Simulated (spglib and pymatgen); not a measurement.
Space group P-3m1 (No. 164); a = 4.002 Å, b = 4.002 Å, c = 6.879 Å, α = 90.00°, β = 90.00°, γ = 120.00°

```json
[
 {"atom": "Li", "site": "1b", "symmetry": "-3m.", "x": "0.0000", "y": "0.0000", "z": "0.5000"},
 {"atom": "Ti", "site": "1a", "symmetry": "-3m.", "x": "0.0000", "y": "0.0000", "z": "0.0000"},
 {"atom": "Te", "site": "2d", "symmetry": "3m.", "x": "0.3333", "y": "0.6667", "z": "0.2386"}
]
```

In a 2×2×2 supercell of the conventional cell, repeated periodically, the Li atom at (0.0000, 0.0000, 0.5000) of the first cell is removed; no atom relaxes.

**Question.** Give the symmetry of the changed crystal and its independent sites.

**Answer.** Trigonal, point group -3m (order 12, from 12), Pearson symbol hP31. Sites in one of the equivalent settings:

Space group P-3m1 (No. 164); a = b = 8.004 Å, c = 13.757 Å, α = β = 90.00°, γ = 120.00°

```
atom  site  symmetry       x       y       z
----  ----  --------  ------  ------  ------
Li      1b      -3m.  0.0000  0.0000  0.5000
Li      3e     .2/m.  0.0000  0.5000  0.0000
Li      3f     .2/m.  0.5000  0.5000  0.5000
Ti      2c       3m.  0.0000  0.0000  0.2500
Ti      6i       .m.  0.5000  0.5000  0.2500
Te      6i       .m.  0.3333  0.1667  0.1307
Te      6i       .m.  0.1667  0.3333  0.3693
Te      2d       3m.  0.3333  0.6667  0.1307
Te      2d       3m.  0.6667  0.3333  0.3693
```

The structure is the DFT-relaxed one (GGA, GGA+U or r2SCAN) of Materials Project entry mp-10189. By spglib and pymatgen, symprec 0.01 Å.
